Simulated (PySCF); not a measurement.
Gas-phase reaction: H2BNH2 + 4 BCl2 = BCl3.NH3 + 3 BCl + BHCl2

Method: PySCF energies plus ideal-gas RRHO corrections (1 bar). † marks an energy on the PBE0/def2-TZVP geometry and frequencies; other levels use their own. MP2 and CCSD(T) freeze the core. 6-31G* has spherical d functions here. Open shells (unrestricted): BCl2 (multiplicity 2); the rest are closed-shell singlets. Adducts (BCl3.NH3) have no counterpoise correction, and HF, PBE, BLYP, B3LYP and PBE0 lack dispersion. H2BNH2, BCl3.NH3: computed as isolated molecules; such fragments, hydroxides, amides, oligomers or adducts are transient or little studied in the gas. MP2 isn't extrapolated to the basis-set limit. CCSD(T) isn't extrapolated to the basis-set limit.

```
level              ΔH°(298 K), kJ
-----------------  --------------
CCSD(T)/def2-SVP†               …
HF/6-31G*                     136
HF/def2-TZVP†                 123
MP2/def2-SVP†                   …
MP2/def2-TZVPP†                 …
PBE/def2-TZVP†                 66
PBE0/def2-SVP†                 64
r2SCAN/def2-TZVP†             106
LDA/def2-TZVP†                  …
```

**Question.** Some entries are withheld; supply them.

**Answer.** 
- CCSD(T)/def2-SVP†, ΔH°(298 K), kJ: -49
- MP2/def2-SVP†, ΔH°(298 K), kJ: 17
- MP2/def2-TZVPP†, ΔH°(298 K), kJ: -11
- LDA/def2-TZVP†, ΔH°(298 K), kJ: 37
